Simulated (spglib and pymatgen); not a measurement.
Re7B3: a form to analyse

This cell was written in a non-standard basis with a shifted origin.

```
CELL_PARAMETERS angstrom
     -3.76055     6.51347     4.89445
    -11.28166     6.51347     0.00000
      3.76055    -6.51347     0.00000
ATOMIC_POSITIONS crystal
  B  0.71367 0.38912 0.05466
  B  0.21367 0.76789 0.55466
  B  0.21367 0.19974 0.98650
  B  0.71367 0.38912 0.48650
  B  0.21367 0.76789 0.12281
  B  0.71367 0.95728 0.62281
  Re 0.42299 0.12439 0.40162
  Re 0.62538 0.33289 0.59794
  Re 0.95714 0.24517 0.29813
  Re 0.12538 0.45570 0.09794
  Re 0.45714 0.91184 0.79813
  Re 0.42299 0.12439 0.76398
  Re 0.42299 0.48675 0.12634
  Re 0.92299 0.67027 0.90162
  Re 0.12538 0.45570 0.46637
  Re 0.62538 0.70132 0.33480
  Re 0.92299 0.03263 0.26398
  Re 0.12538 0.82413 0.83480
  Re 0.92299 0.03263 0.62634
  Re 0.62538 0.70132 0.96637
```

What is the symmetry of this crystal? Give space group, standard cell and sites.

Hexagonal, point group 6mm, Pearson symbol hP20; the primitive cell holds 20 atoms. Sites, in one of the equivalent choices of origin:

Space group P6₃mc (No. 186); a = b = 7.5211 Å, c = 4.8944 Å, α = β = 90.00°, γ = 120.00°

```json
[
 {"atom": "Re", "site": "2b", "symmetry": "3m.", "x": "0.3333", "y": "0.6667", "z": "0.0840"},
 {"atom": "Re", "site": "6c", "symmetry": ".m.", "x": "0.1228", "y": "0.2456", "z": "0.2522"},
 {"atom": "Re", "site": "6c", "symmetry": ".m.", "x": "0.5459", "y": "0.0918", "z": "0.0499"},
 {"atom": "B", "site": "6c", "symmetry": ".m.", "x": "0.3788", "y": "0.1894", "z": "0.3405"}
]
```

Coordinates from mp-1106180 of the Materials Project (computed, not measured). By spglib and pymatgen, symprec 0.01 Å.
